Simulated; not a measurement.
```yaml
crystal:
  lattice:
    - [0.00000, 3.35200, 3.35200]
    - [3.35200, 0.00000, 3.35200]
    - [3.35200, 3.35200, 0.00000]
  atoms:
    - { symbol: Co, position: [0.61061, 0.61032, 0.63202], spin: 3.0 }
    - { symbol: Co, position: [0.11786, 0.62974, 0.62231], spin: 3.0 }
    - { symbol: Co, position: [0.61250, 0.61416, 0.15337], spin: 3.0 }
    - { symbol: Co, position: [0.61896, 0.13549, 0.62309], spin: 3.0 }
    - { symbol: Ti, position: [0.01539, 0.99701, 0.98530] }
    - { symbol: Ti, position: [0.27468, 0.26329, 0.23390] }
```
(The spins are starting values, not results.)

Computed with PBEsol, default PAW files made with PBE (plane waves; the unnamed code).

The set-up and first iterations of an unnamed-code log for TiCo2 (P1, 6 atoms in the cell):

```
WARN basis.ecutwfc = 420 eV, the default
WARN dft: RAYON_NUM_THREADS=1 ignored (pool sized by the plan → 1); use --threads N
Pseudopotentials: kind: paw
Pseudopotential: Co, paw, valence charge 17
Pseudopotential: Ti, paw, valence charge 12
Crystal: 6 atoms, lattice volume = 75.326 Å³
Basis set: ecut = 420 eV, 1459 PW (Γ), exchange–correlation on 64×64×64 points (8 copies of the dense FFT grid, shifted against one another)
Bands: 63, of which v1, the nominal top of the filled ones, is band 46 counted from 1 (45 counted from 0)
Symmetry: 1 space group operations
Space group: P1 (ITA 1), of the structure as read, at distance tolerance 4.2e-5 Å
Magnetic group: BNS 1.1 (UNI 1), of the structure as read, at distance tolerance 4.2e-5 Å
k-points: 63 of 125 (time reversal used)
PAW frozen core: Co, regenerated for the run's functional, and the local potential with it
PAW frozen core: Ti, regenerated for the run's functional, and the local potential with it
Initial density: superposition of atomic densities (chi_scale 0.1, normalization cell)
Starting moments: Σ|m| = 12 μB on 4 of 6 sites
Initial wavefunctions: pseudopotential atomic-orbital guess
Eigensolver: davidson
Functional: x = pbesol(κ = 0.804, μ = 0.12345679012345678), c = pbesol(β = 0.046)
SCF iter   1: F=—  HF=-25324.294427 eV  |F-HF|=—  |Δ(HF+E_count)|=         —  Δρ=2.40e-1 (↑2.40e-1 ↓1.24e-1)  dr2=9.44e0  dr2_m=2.19e1  M=4.011 μB ∫|m|=5.328 μB  β_m=0.30  ethr=3.10e-3  ⟨swp⟩=5.4  Hψ=23592  notcnv=0  defer=75
Mixer restart at iter 1: flushing history
all-band conjugate gradients solve this SCF's bands
preconditioner: auto → Kerker (q_TF=auto, 2.821 Å⁻¹)
spin=Collinear: Kerker preconditioning applied to the charge; magnetization (m = ρ↑ − ρ↓) channel mixes plain (no charge-response kernel on spin).
SCF iter   2: F=—  HF=-25319.504349 eV  |F-HF|=—  |Δ(HF+E_count)|=    4.79e0  Δρ=1.27e-1 (↑1.27e-1 ↓1.25e-1)  dr2=3.71e0  dr2_m=1.05e1  M=3.988 μB ∫|m|=5.339 μB  β_m=0.54  ethr=3.10e-3  ⟨swp⟩=2.0  Hψ=12984  notcnv=0  defer=975
SCF iter   3: F=—  HF=-25322.311773 eV  |F-HF|=—  |Δ(HF+E_count)|=    2.81e0  Δρ=8.54e-2 (↑8.54e-2 ↓2.56e-2)  dr2=2.13e0  dr2_m=1.74e0  M=3.256 μB ∫|m|=4.939 μB  β_m=0.53  ethr=3.10e-3  ⟨swp⟩=3.0  Hψ=14056  notcnv=0  defer=933
SCF iter   4: F=—  HF=-25321.565272 eV  |F-HF|=—  |Δ(HF+E_count)|=   7.47e-1  Δρ=4.43e-2 (↑1.62e-2 ↓4.43e-2)  dr2=1.15e0  dr2_m=5.88e-1  M=2.350 μB ∫|m|=4.116 μB  β_m=0.76  ethr=2.31e-3  ⟨swp⟩=2.2  Hψ=12691  notcnv=0  defer=884
   [... lines left out ...]
```

Q: How does the run end?

A: The run converged in 29 iterations. Its thresholds were met; that alone does not show that basis and mesh suffice. It ends on: free energy E − TS (on the zero of these files) -25321.4298 eV; Fermi level (on the code's own zero) 16.86 eV; pressure -10.01 GPa; largest force (vector length) 1.767 eV/Å; size of the cell's spin moment 1.93 μB. The log goes on:

```
   [... lines left out ...]
SCF iter  28: F=—  HF=-25321.429818 eV  |F-HF|=—  |Δ(HF+E_count)|=   1.17e-8  S|Δr|=    0.00e0  Δρ=1.33e-5 (↑7.53e-6 ↓1.33e-5)  dr2=2.79e-7  dr2_m=1.16e-8  M=1.932 μB ∫|m|=3.516 μB  β_m=0.83  ethr=2.47e-10  ⟨swp⟩=1.3  Hψ=7414  notcnv=0  defer=973
SCF iter  29: F=-25321.429818 eV  HF=-25321.429818 eV  |F-HF|=1.46e-8  |Δ(HF+E_count)|=   5.47e-9  S|Δr|=    0.00e0  Δρ=3.28e-6 (↑1.60e-6 ↓3.28e-6)  dr2=1.61e-8  dr2_m=1.19e-9  M=1.932 μB ∫|m|=3.516 μB  ethr=1.09e-10  ⟨swp⟩=8.4  Hψ=30051  notcnv=0
SCF 1 converged in 29 iterations: F = -25321.429818 eV  dr2 = 1.61e-8
Stability not checked (fill_not_monotonic)
Magnetization: 1.9321 μB (46.9661 up, 45.0339 down)
Absolute magnetization: 3.5162 μB (∫|ρ↑−ρ↓|, with the PAW one-centre terms)
Spin contamination: 0.2353 ħ² per cell (⟨S²⟩ above its minimum at these occupations)
Per-site moments (μB) at R_I (Å): [(0.6168842331223692, 0.9292290606096104), (0.71006703463812, 0.9427864613263645), (0.680167229314453, 0.9273472617374076), (0.6856846199961774, 0.9273472617374076), (-0.2766688177137797, 1.1144001729069002), [...]
Free energy (F): -25321.429818 eV
Internal energy: -25321.430195 eV  (E = F + TS)
E sigma→0 (E₀):  -25321.429913 eV
Entropy (-TS):   0.000377 eV (0.063 meV/atom)
Fermi energy:    16.862323 eV
   [... lines left out ...]
  atom   5  Ti     0.28255465     0.06091432     0.12293523
  atom   6  Ti    -0.12080705    -0.16250804    -0.67711578
--- Stress (GPa, compression-positive) ---
      -10.115786      -0.335960      -0.075143
       -0.335960     -10.235712      -0.764353
       -0.075143      -0.764353      -9.673794
  P = ⅓ Tr σ = -10.0084 GPa (-100.084 kbar)
  The stress holds the Pulay correction. Without it, at fixed plane waves, as pw.x and ABINIT print it: P = -10.1259 GPa
```

For comparison: a first run was changed to give this one (scf.occupations.method: gaussian → methfessel_paxton), and from it to this one the free energy goes up by 3.4 meV/atom, the pressure goes from -9.86 to -10.01 GPa, the largest force hardly changes (1.771 to 1.767 eV/Å) and the size of the net moment hardly changes (0.33 to 0.32 μB/atom).

The starting cell comes from a database of published, mostly measured structures (it also holds non-ambient and calculated ones), without a prior relaxation at this level. Its atoms were displaced at random from the sites of space group no. 227. The moments shrank to a small part of their start, a low-spin state that need not be the lowest. With a pressure of about -10 GPa the cell is away from its equilibrium volume at this level. Forces in this geometry exceed 1 eV/Å. The unnamed code's pressure includes its estimate of the finite-basis (Pulay) stress.

The run was DFT, PBEsol, plane waves, default PAW files made with PBE. Main settings of its input:

- kpoints.mp_grid.grid: 5 5 5
- kpoints.mp_grid.shift: 0.5 0.5 0.5
- hamiltonian.xc: pbesol
- hamiltonian.pseudopotentials: {kind: paw} (the program's default PAW files)
- magnetization.spin_polarized: true
- scf.occupations.method: methfessel_paxton
- scf.occupations.width: 0.1 eV

Keys are those of the unnamed code.
